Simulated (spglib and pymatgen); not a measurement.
Space group P4/mmm (No. 123); a = 4.2992 Å, b = 4.2992 Å, c = 11.2540 Å, α = 90.00°, β = 90.00°, γ = 90.00°

```
atom  site  symmetry       x       y       z
----  ----  --------  ------  ------  ------
Sm      2g       4mm  0.0000  0.0000  0.3038
Ga      4i      2mm.  0.0000  0.5000  0.1140
Ga      2e      mmm.  0.0000  0.5000  0.5000
Ga      2h       4mm  0.5000  0.5000  0.2994
Co      1a     4/mmm  0.0000  0.0000  0.0000
```

**Question.** Generate every atomic position in the conventional cell.

**Answer.** 11 atoms, in fractional coordinates:

```json
[
 {"atom": "Sm", "x": "0.0000", "y": "0.0000", "z": "0.3038"},
 {"atom": "Sm", "x": "0.0000", "y": "0.0000", "z": "0.6962"},
 {"atom": "Ga", "x": "0.0000", "y": "0.5000", "z": "0.1140"},
 {"atom": "Ga", "x": "0.0000", "y": "0.5000", "z": "0.8860"},
 {"atom": "Ga", "x": "0.5000", "y": "0.0000", "z": "0.1140"},
 {"atom": "Ga", "x": "0.5000", "y": "0.0000", "z": "0.8860"},
 {"atom": "Ga", "x": "0.0000", "y": "0.5000", "z": "0.5000"},
 {"atom": "Ga", "x": "0.5000", "y": "0.0000", "z": "0.5000"},
 {"atom": "Ga", "x": "0.5000", "y": "0.5000", "z": "0.2994"},
 {"atom": "Ga", "x": "0.5000", "y": "0.5000", "z": "0.7006"},
 {"atom": "Co", "x": "0.0000", "y": "0.0000", "z": "0.0000"}
]
```

Structure: Materials Project mp-1101871, relaxed with DFT. By spglib and pymatgen, symprec 0.01 Å.
